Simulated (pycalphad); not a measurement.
Computed with pycalphad from the COST 507 light-alloy database (1999), at 1 atm. These are 1990s assessments: newer ones move some temperatures and phases. Kinetics are ignored, which matters at the lower temperatures.

Molar enthalpy of Nb-0.18Ti (at.%) in equilibrium (SER reference):

| T (K) | H (kJ/mol) | phases |
|---|---|---|
| 3000 | 117.83 | LIQUID |
| 2900 | 113.65 | LIQUID |
| 2800 | 109.47 | LIQUID |
| 2700 | 75.37 | BCC_A2 |
| 2600 | 71.36 | BCC_A2 |
| 2400 | 63.65 | BCC_A2 |
| 2200 | 56.32 | BCC_A2 |
| 2000 | 49.35 | BCC_A2 |
| 1800 | 42.70 | BCC_A2 |
| 1600 | 36.34 | BCC_A2 |
| 1400 | 30.24 | BCC_A2 |
| 1200 | 24.36 | BCC_A2 |
| 1000 | 18.68 | BCC_A2 |
| 800 | 13.16 | BCC_A2 |
| 600 | 7.79 | BCC_A2 |

Cooling from 2800 K to 2700 K, across the freezing range, releases 34.1 kJ/mol, or 367 J/g. The slope is 42 J/(mol K) in the liquid and 40 J/(mol K) just below the solidus, where it includes any heat of precipitation. Liquidus 2748 K, solidus 2747 K. Changes were sought between steps of 100 K, so a narrower field can be missed.

BCC_A2 is bcc.
